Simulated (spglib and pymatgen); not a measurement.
## EuIn₂: a form to analyse

Given:

```
CELL_PARAMETERS angstrom
      4.99560     0.00000     0.00000
     -2.49780     4.32632     0.00000
      0.00000     0.00000     7.86999
ATOMIC_POSITIONS crystal
  Eu 0.00000 0.00000 0.25000
  Eu 0.00000 0.00000 0.75000
  In 0.33333 0.66667 0.45516
  In 0.66667 0.33333 0.54484
  In 0.66667 0.33333 0.95516
  In 0.33333 0.66667 0.04484
```

Question: Determine the space group and list the independent atoms.

Answer: Hexagonal, point group 6/mmm, Pearson symbol hP6; the primitive cell holds 6 atoms. Sites, in one of the equivalent choices of origin:

Space group P6₃/mmc (No. 194); a = b = 4.9956 Å, c = 7.8700 Å, α = β = 90.00°, γ = 120.00°

| atom | site | symmetry | x | y | z |
|---|---|---|---|---|---|
| Eu | 2b | -6m2 | 0.0000 | 0.0000 | 0.2500 |
| In | 4f | 3m. | 0.3333 | 0.6667 | 0.0448 |

Coordinates from mp-636316 of the Materials Project (computed, not measured). Analysis: spglib and pymatgen, 0.01 Å.
